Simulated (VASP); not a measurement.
# SrWO4: what each functional gives for the gap, part 3 of 3

How does the band gap of SrWO4 depend on the functional? The starting structure is a computed structure from the Materials Project. The atoms were first relaxed with LDA in that cell, in a run that isn't shown, and the relaxed structure is the one below. Meshes and data sets differ where the inputs say so.

VASP 6.6.1.

Results so far: LDA 4.294 eV; PBE 4.396 eV; r2SCAN 4.806 eV; TB-mBJ 5.405 eV; r2SCAN+U (W d 3.1 eV) 5.161 eV.

## (8) Bands with LDA + spin-orbit coupling

Level of this step: LDA, spin-orbit coupling; plane waves and PAW (W, Sr_sv, O) (VASP).

Spin-orbit coupling is switched on in this step.

INCAR reads:

```
SYSTEM = SrWO4
PREC = Accurate
ENCUT = 460
EDIFF = 1E-06
NELM = 100
ISMEAR = 0
SIGMA = 0.03
LREAL = .FALSE.
ALGO = Normal
GGA = CA
LNONCOLLINEAR = .TRUE.
MAGMOM = 0 0 0 0 0 0 0 0 0 0 0 0 0 0 0 0 0 0 0 0 0 0 0 0 0 0 0 0 0 0 0 0 0 0 0 0
NBANDS = 104
GGA_COMPAT = .FALSE.
LASPH = .TRUE.
LSORBIT = .TRUE.
LMAXMIX = 4
LORBIT = 11
LWAVE = .FALSE.
LCHARG = .FALSE.
KPAR = 16
```

POSCAR reads:

```
SrWO4
1.0
   -2.7201121709      2.7201121709      5.9699255756
    2.7201121709     -2.7201121709      5.9699255756
    2.7201121709      2.7201121709     -5.9699255756
W Sr O
2 2 8
Direct
    0.5000000000      0.5000000000      0.0000000000
    0.2500000000      0.7500000000      0.5000000000
    0.0000000000      0.0000000000      0.0000000000
    0.7500000000      0.2500000000      0.5000000000
    0.3090560493      0.4318048620      0.4067086559
    0.1818048620      0.2750962061      0.6227488127
    0.6523473934      0.5590560493      0.3772511873
    0.0250962061      0.9023473934      0.5932913441
    0.7249037939      0.3476526066      0.9067086559
    0.0976526066      0.6909439507      0.1227488127
    0.5681951380      0.9749037939      0.8772511873
    0.4409439507      0.8181951380      0.0932913441
```

KPOINTS reads:

```
Automatic mesh
0
Gamma
6 6 6
0 0 0
```

KPOINTS_OPT reads:

```
Line mode
8
Line-mode
Reciprocal
  0.00000000   0.00000000   0.00000000 GAMMA
  0.00000000   0.00000000   0.50000000 X

  0.00000000   0.00000000   0.50000000 X
 -0.10380202   0.10380202   0.50000000 Y

 -0.10380202   0.10380202   0.50000000 Y
 -0.30190101   0.30190101   0.30190101 S

 -0.30190101   0.30190101   0.30190101 S
  0.00000000   0.00000000   0.00000000 GAMMA

  0.00000000   0.00000000   0.00000000 GAMMA
  0.50000000   0.50000000  -0.50000000 Z

  0.50000000   0.50000000  -0.50000000 Z
  0.30190101   0.69809899  -0.30190101 S1

  0.30190101   0.69809899  -0.30190101 S1
  0.00000000   0.50000000   0.00000000 N

  0.00000000   0.50000000   0.00000000 N
  0.25000000   0.25000000   0.25000000 P

  0.25000000   0.25000000   0.25000000 P
  0.50000000   0.50000000  -0.10380202 Y1

  0.50000000   0.50000000  -0.10380202 Y1
  0.50000000   0.50000000  -0.50000000 Z

  0.00000000   0.00000000   0.50000000 X
  0.25000000   0.25000000   0.25000000 P
```

The projector-augmented-wave data sets are W, Sr_sv and O (LDA family, release 64).

On the command line:

```sh
$ mpirun -np 16 vasp_ncl
```

The program printed:

```text
[... set-up lines as in an earlier step ...]
 entering main loop
       N       E                     dE             d eps       ncg     rms          rms(c)
DAV:   1     0.489636810835E+03    0.48964E+03   -0.39160E+04  7488   0.133E+03
DAV:   2    -0.889251391398E+02   -0.57856E+03   -0.55884E+03  9208   0.338E+02
DAV:   3    -0.130670083663E+03   -0.41745E+02   -0.41488E+02  9672   0.913E+01
DAV:   4    -0.132007661783E+03   -0.13376E+01   -0.13352E+01 11424   0.145E+01
[...]
DAV:  13    -0.110199031313E+03    0.19573E-04   -0.22503E-04  9248   0.657E-02    0.718E-02
DAV:  14    -0.110199035777E+03   -0.44638E-05   -0.30813E-05 10776   0.226E-02    0.111E-02
DAV:  15    -0.110199035580E+03    0.19645E-06   -0.40245E-06  8440   0.825E-03
   1 F= -.11019904E+03 E0= -.11019904E+03  d E =-.483693E-18  mag=     0.0000    -0.0000     0.0000
 Start KPOINTS_OPT (optional k-point list driver)
k-point batch [1-36\88]
       N       E                     dE             ncg
DAV:   1    -0.131094605397E+04   -0.43323E+05     7488
DAV:   2    -0.204297637540E+05   -0.19119E+05     9048
DAV:   3    -0.219534373807E+05   -0.15237E+04     9784
DAV:   4    -0.220108316089E+05   -0.57394E+02    11200
[...]
DAV:   8    -0.220134256367E+05   -0.52212E-04    10176
DAV:   9    -0.220134256386E+05   -0.19206E-05     6472
DAV:  10    -0.220134256389E+05   -0.34100E-06     5640
[...]
k-point batch [73-88\88]
       N       E                     dE             ncg
DAV:   1     0.339579876633E+05   -0.27191E+05     3328
DAV:   2     0.254693862391E+05   -0.84886E+04     4008
DAV:   3     0.247947939562E+05   -0.67459E+03     4384
DAV:   4     0.247700803881E+05   -0.24714E+02     4920
DAV:   5     0.247688418759E+05   -0.12385E+01     4896
DAV:   6     0.247688226478E+05   -0.19228E-01     4952
DAV:   7     0.247688220232E+05   -0.62455E-03     4624
DAV:   8     0.247688220008E+05   -0.22400E-04     4256
DAV:   9     0.247688219999E+05   -0.96501E-06     2872
```

Run time: 12 min. Hardware: 16 MPI ranks of AMD EPYC 7R43, shared host; peak memory 26 GiB.

Parts of OUTCAR (step 8):

```text
  Total       -5.6965657     -5.6965657     -5.7658363      0.0000000      0.0000000      0.0000000
  in kB      -51.6560455    -51.6560455    -52.2841862      0.0000001      0.0000000      0.0000000
  external PRESSURE =     -51.8654258 kB  Pullay stress =       0.0000000 kB

 POSITION                                       TOTAL-FORCE (eV/Angst)
 -----------------------------------------------------------------------------------
      0.00000      0.00000      5.96993         0.000000     -0.000000     -0.000000
      2.72011      0.00000      2.98496         0.000000     -0.000000     -0.000000
      0.00000      0.00000      0.00000         0.000000     -0.000000     -0.000000
      0.00000      2.72011      2.98496         0.000000     -0.000000     -0.000000
      1.44018      0.77240      1.99486         0.021466     -0.020082      0.011078
      1.94771      1.44018     -0.99010         0.020082      0.021466      0.011078
      0.77240      1.27993      4.97983        -0.020082     -0.021466      0.011078
      4.00004     -0.77240      1.99486        -0.021466      0.020082      0.011078
      1.44018      3.49251      0.99010         0.021466     -0.020082     -0.011078
      1.94771     -1.27993      3.97506         0.020082      0.021466     -0.011078
      3.49251      1.27993      3.97506        -0.020082     -0.021466     -0.011078
      1.27993     -0.77240      6.96002        -0.021466      0.020082     -0.011078
 -----------------------------------------------------------------------------------
    total drift:                                0.000000      0.000000     -0.000000

  FREE ENERGIE OF THE ION-ELECTRON SYSTEM (eV)
  ---------------------------------------------------
[...]
1       -0.000   0.000   0.000   0.000
    2       -0.000   0.000   0.000  -0.000
    3        0.000   0.000   0.000   0.000
    4        0.000   0.000   0.000   0.000
    5        0.000   0.000   0.000   0.000
    6        0.000   0.000   0.000   0.000
    7       -0.000  -0.000   0.000  -0.000
    8       -0.000  -0.000   0.000  -0.000
    9       -0.000  -0.000   0.000  -0.000
   10       -0.000  -0.000   0.000  -0.000
   11        0.000   0.000   0.000   0.000
   12        0.000   0.000   0.000   0.000
--------------------------------------------------
tot          0.000   0.000   0.000   0.000

 magnetization (y)
# of ion       s       p       d       tot
------------------------------------------
    1        0.000   0.000   0.000   0.000
    2        0.000   0.000   0.000   0.000
    3        0.000   0.000   0.000   0.000
    4        0.000   0.000   0.000   0.000
    5       -0.000  -0.000   0.000  -0.000
    6        0.000   0.000   0.000   0.000
    7       -0.000  -0.000   0.000  -0.000
    8        0.000   0.000   0.000   0.000
    9        0.000   0.000   0.000   0.000
   10       -0.000  -0.000   0.000  -0.000
   11        0.000   0.000   0.000   0.000
   12       -0.000  -0.000   0.000  -0.000
--------------------------------------------------
tot          0.000  -0.000   0.000  -0.000

 magnetization (z)
# of ion       s       p       d       tot
------------------------------------------
    1       -0.000  -0.000  -0.000  -0.000
    2       -0.000  -0.000  -0.000  -0.000
    3       -0.000   0.000  -0.000   0.000
    4       -0.000   0.000  -0.000   0.000
    5        0.000   0.000   0.000   0.000
    6        0.000   0.000   0.000   0.000
    7        0.000   0.000   0.000   0.000
    8        0.000   0.000   0.000   0.000
    9        0.000   0.000   0.000   0.000
   10        0.000   0.000   0.000   0.000
   11        0.000   0.000   0.000   0.000
   12        0.000   0.000   0.000   0.000
--------------------------------------------------
tot         -0.000   0.000  -0.000   0.000

[... 1 part as in an earlier step ...]

[... 2 further parts left out ...]
[key lines of the parts left out:]
E-fermi :   0.6249
```

LDA + spin-orbit coupling gives a direct gap of 4.245 eV. The least gap is -0.049 eV from that of LDA.

## (9) Bands with r2SCAN + spin-orbit coupling

Changes to INCAR since step 8:

```diff
@@ -9,3 +9,4 @@
 ALGO = Normal
-GGA = CA
+METAGGA = R2SCAN
+LASPH = .TRUE.
 LNONCOLLINEAR = .TRUE.
@@ -14,3 +15,2 @@
 GGA_COMPAT = .FALSE.
-LASPH = .TRUE.
 LSORBIT = .TRUE.
```

POSCAR is that of step 8.

KPOINTS is that of step 8.

KPOINTS_OPT is that of step 8.

Potentials, in the order of the species: W, Sr_sv and O (PBE family, release 64).

On the command line:

```sh
$ mpirun -np 16 vasp_ncl
```

The program printed:

```text
[... set-up lines as in an earlier step ...]
 entering main loop
       N       E                     dE             d eps       ncg     rms          rms(c)
DAV:   1     0.387371906757E+03    0.38737E+03   -0.40166E+04  7488   0.137E+03
DAV:   2    -0.212520136195E+03   -0.59989E+03   -0.57889E+03  9208   0.357E+02
DAV:   3    -0.259076263042E+03   -0.46556E+02   -0.46224E+02  9736   0.101E+02
DAV:   4    -0.261025822858E+03   -0.19496E+01   -0.19438E+01 12272   0.185E+01
[...]
DAV:  13    -0.215535416454E+03   -0.26512E-04   -0.51789E-05 10280   0.385E-02    0.560E-02
DAV:  14    -0.215535420933E+03   -0.44787E-05   -0.78918E-06  9872   0.166E-02    0.150E-02
DAV:  15    -0.215535421626E+03   -0.69297E-06   -0.20219E-06  7192   0.691E-03
   1 F= -.21553542E+03 E0= -.21553542E+03  d E =-.335228E-32  mag=     0.0000    -0.0000     0.0000
 Start KPOINTS_OPT (optional k-point list driver)
k-point batch [1-36\88]
       N       E                     dE             ncg
DAV:   1    -0.161652620044E+04   -0.43628E+05     7488
DAV:   2    -0.219549864813E+05   -0.20338E+05     9088
DAV:   3    -0.235833273025E+05   -0.16283E+04     9824
DAV:   4    -0.236407530301E+05   -0.57426E+02    11064
DAV:   5    -0.236434686422E+05   -0.27156E+01    10968
DAV:   6    -0.236435162736E+05   -0.47631E-01    11360
DAV:   7    -0.236435176704E+05   -0.13968E-02    10184
DAV:   8    -0.236435177305E+05   -0.60143E-04    10112
DAV:   9    -0.236435177328E+05   -0.22457E-05     6568
```

Elapsed: 31 min, on 16 MPI ranks.

The run was stopped at its time limit.

## (10) Bands with TB-mBJ + spin-orbit coupling

Changes to INCAR since step 9:

```diff
@@ -4,3 +4,3 @@
 EDIFF = 1E-06
-NELM = 100
+NELM = 150
 ISMEAR = 0
@@ -9,3 +9,3 @@
 ALGO = Normal
-METAGGA = R2SCAN
+METAGGA = MBJ
 LASPH = .TRUE.
```

POSCAR is that of step 9.

KPOINTS is that of step 9.

KPOINTS_OPT is that of step 9.

On the command line:

```sh
$ mpirun -np 16 vasp_ncl
```

The program printed:

```text
[... set-up lines as in an earlier step ...]
 entering main loop
       N       E                     dE             d eps       ncg     rms          rms(c)
DAV:   1     0.261650463773E+04    0.26165E+04   -0.39261E+04  7488   0.133E+03
DAV:   2     0.202322459137E+04   -0.59328E+03   -0.57344E+03  9176   0.350E+02
DAV:   3     0.197615512023E+04   -0.47069E+02   -0.46769E+02  9720   0.997E+01
DAV:   4     0.197404570210E+04   -0.21094E+01   -0.21029E+01 12376   0.185E+01
[...]
DAV:  52     0.201329245860E+04    0.89861E-04   -0.75140E-09  4184   0.470E-04    0.805E-04
DAV:  53     0.201329250123E+04    0.42635E-04   -0.13845E-09  4176   0.228E-04    0.326E-04
DAV:  54     0.201329250080E+04   -0.43828E-06   -0.23427E-10  4176   0.164E-04
   1 F= 0.20132925E+04 E0= 0.20132925E+04  d E =-.224935E-22  mag=    -0.0000     0.0000    -0.0000
 Start KPOINTS_OPT (optional k-point list driver)
k-point batch [1-36\88]
       N       E                     dE             ncg
DAV:   1     0.272281466347E+04   -0.39289E+05     7488
DAV:   2    -0.181685586316E+05   -0.20891E+05     9136
DAV:   3    -0.197290168238E+05   -0.15605E+04     9752
DAV:   4    -0.197873364035E+05   -0.58320E+02    11488
[...]
DAV:   8    -0.197910387356E+05   -0.97723E-04    10088
DAV:   9    -0.197910387402E+05   -0.46591E-05     7032
DAV:  10    -0.197910387405E+05   -0.31565E-06     5760
[...]
k-point batch [73-88\88]
       N       E                     dE             ncg
DAV:   1     0.357359201311E+05   -0.25413E+05     3328
DAV:   2     0.264822405674E+05   -0.92537E+04     4024
DAV:   3     0.257845456892E+05   -0.69769E+03     4360
DAV:   4     0.257582060834E+05   -0.26340E+02     5200
[...]
DAV:   8     0.257565027213E+05   -0.52398E-04     4480
DAV:   9     0.257565027185E+05   -0.27827E-05     3320
DAV:  10     0.257565027184E+05   -0.14648E-06     2528
```

It took 29 min on 16 MPI ranks; peak memory 31 GiB; 7.7 h of CPU time.

OUTCAR, selected parts (step 10):

```text
  Total      -20.7386326    -20.7386326    -18.4065956     -0.0014118      0.0000000      0.0000000
  in kB     -188.0564202   -188.0564202   -166.9096772     -0.0128017      0.0000000      0.0000000
  external PRESSURE =    -181.0075059 kB  Pullay stress =       0.0000000 kB

 POSITION                                       TOTAL-FORCE (eV/Angst)
 -----------------------------------------------------------------------------------
      0.00000      0.00000      5.96993         0.000000      0.000000      0.000000
      2.72011      0.00000      2.98496         0.000000      0.000000      0.000000
      0.00000      0.00000      0.00000         0.000000      0.000000      0.000000
      0.00000      2.72011      2.98496         0.000000      0.000000      0.000000
      1.44018      0.77240      1.99486        -1.823558      1.183033     -1.442401
      1.94771      1.44018     -0.99010        -1.183033     -1.823558     -1.442401
      0.77240      1.27993      4.97983         1.183033      1.823558     -1.442401
      4.00004     -0.77240      1.99486         1.823558     -1.183033     -1.442401
      1.44018      3.49251      0.99010        -1.823558      1.183033      1.442401
      1.94771     -1.27993      3.97506        -1.183033     -1.823558      1.442401
      3.49251      1.27993      3.97506         1.183033      1.823558      1.442401
      1.27993     -0.77240      6.96002         1.823558     -1.183033      1.442401
 -----------------------------------------------------------------------------------
    total drift:                                0.000000      0.000000     -0.000000

  FREE ENERGIE OF THE ION-ELECTRON SYSTEM (eV)
  ---------------------------------------------------
[...]
1       -0.000   0.000   0.000  -0.000
    2        0.000   0.000   0.000   0.000
    3        0.000   0.000   0.000   0.000
    4        0.000   0.000   0.000   0.000
    5        0.000  -0.000   0.000  -0.000
    6        0.000  -0.000   0.000   0.000
    7       -0.000   0.000   0.000  -0.000
    8       -0.000   0.000   0.000   0.000
    9       -0.000   0.000   0.000   0.000
   10       -0.000   0.000   0.000  -0.000
   11        0.000  -0.000   0.000   0.000
   12        0.000  -0.000   0.000  -0.000
--------------------------------------------------
tot          0.000   0.000   0.000   0.000

 magnetization (y)
# of ion       s       p       d       tot
------------------------------------------
    1        0.000   0.000   0.000   0.000
    2        0.000   0.000   0.000   0.000
    3        0.000   0.000   0.000   0.000
    4        0.000   0.000  -0.000   0.000
    5       -0.000   0.000   0.000  -0.000
    6        0.000  -0.000   0.000  -0.000
    7       -0.000   0.000   0.000   0.000
    8        0.000  -0.000   0.000   0.000
    9        0.000  -0.000   0.000   0.000
   10       -0.000   0.000   0.000   0.000
   11        0.000  -0.000   0.000  -0.000
   12       -0.000   0.000   0.000  -0.000
--------------------------------------------------
tot         -0.000  -0.000   0.000  -0.000

 magnetization (z)
# of ion       s       p       d       tot
------------------------------------------
    1        0.000   0.000   0.000   0.000
    2        0.000   0.000   0.000   0.000
    3        0.000   0.000   0.000   0.000
    4        0.000   0.000   0.000   0.000
    5        0.000  -0.000   0.000  -0.000
    6        0.000  -0.000   0.000  -0.000
    7        0.000  -0.000   0.000  -0.000
    8        0.000  -0.000   0.000  -0.000
    9        0.000  -0.000   0.000  -0.000
   10        0.000  -0.000   0.000  -0.000
   11        0.000  -0.000   0.000  -0.000
   12        0.000  -0.000   0.000  -0.000
--------------------------------------------------
tot          0.000  -0.000   0.000   0.000

[... 2 parts as in an earlier step ...]

[... 1 further part left out ...]
[key lines of the parts left out:]
E-fermi :   1.8219
```

TB-mBJ + spin-orbit coupling gives a direct gap of 5.343 eV. The least gap is -0.061 eV from that of TB-mBJ.

## (11) Comparison

| level | ended | gap (eV) | least direct gap (eV) | mesh | core minutes |
| --- | --- | --- | --- | --- | --- |
| LDA | converged | 4.294 | 4.294 | 6×6×6 | 49.6 |
| PBE | converged | 4.396 | 4.396 | 6×6×6 | 47.0 |
| r2SCAN | converged | 4.806 | 4.806 | 6×6×6 | 149.0 |
| TB-mBJ | converged | 5.405 | 5.405 | 6×6×6 | 269.0 |
| LDA+U (W d 6.2 eV) | stopped by VASP | - | - | 6×6×6 | 49.1 |
| r2SCAN+U (W d 3.1 eV) | converged | 5.161 | 5.161 | 6×6×6 | 179.0 |
| LDA + spin-orbit coupling | converged | 4.245 | 4.245 | 6×6×6 | 197.0 |
| r2SCAN + spin-orbit coupling | cut off by time | - | - | 6×6×6 | 497.0 |
| TB-mBJ + spin-orbit coupling | converged | 5.343 | 5.343 | 6×6×6 | 461.0 |

Core minutes are wall time times ranks of the run shown, on a shared host.

## (12) Summary of results

```json
{
  "gap, LDA": "4.294 eV",
  "gap, PBE": "4.396 eV",
  "gap, r2SCAN": "4.806 eV",
  "gap, TB-mBJ": "5.405 eV",
  "gap, r2SCAN+U (W d 3.1 eV)": "5.161 eV",
  "gap, LDA + spin-orbit coupling": "4.245 eV",
  "gap, TB-mBJ + spin-orbit coupling": "5.343 eV"
}
```

**Reading.** Without spin-orbit coupling the gap of SrWO4 runs from 4.294 eV (LDA) to 5.405 eV (TB-mBJ). Spin-orbit coupling changes the LDA gap by -0.049 eV. Spin-orbit coupling changes the TB-mBJ gap by -0.061 eV. These are gaps between Kohn-Sham or generalised Kohn-Sham levels of a static lattice, without excitons or temperature. No result to use came from LDA+U (W d 6.2 eV) and r2SCAN + spin-orbit coupling. Further runs on this material are not shown.

[Lines on the potential files, build, host, timing and source positions are cut from VASP's logs without a mark.]

[Logs are printed without paths, hosts, clocks, repeated set-up lines and the standing remarks that a program may print on its own settings, such as how far it seeks lower states.]

[Hosts, paths, dates, database ids (printed as entryN), source tags and the programs' standing remarks are cut or masked in the printed files.]
